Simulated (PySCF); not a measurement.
Gas-phase reaction: 2 Au + H2 ⇌ 2 AuH

Energies from PySCF, thermal terms from the rigid-rotor harmonic-oscillator model, ideal gas at 1 bar. † marks an energy on the PBE0/def2-TZVP geometry and frequencies; other levels use their own. Open shells (unrestricted): Au (multiplicity 2); the rest are closed-shell singlets. B3LYP is the form with VWN-RPA correlation. Au: scalar-relativistic def2 core potential, no spin-orbit coupling. The harmonic model lacks anharmonicity and excited electronic states, which grow with temperature; levels with a mode under 35 cm⁻¹ are left out.

| level | ΔE electronic, kJ | ΔH°(298 K), kJ | ΔS°(298 K), J/K | ΔG°(1200 K), kJ |
|---|---|---|---|---|
| B3LYP/def2-TZVP† | -122 | -125 | -69 | -34 |
| HF/def2-TZVP† | 32 | 29 | -69 | 120 |
| PBE0/def2-SVP† | -137 | -140 | -69 | -49 |
| PBE0/def2-TZVP | -131 | -135 | -69 | -43 |
| ωB97X-V/def2-TZVP† | -117 | -120 | -69 | -29 |
ΔH° is lowest at PBE0/def2-SVP† and highest at HF/def2-TZVP†. No reference value is set beside these.
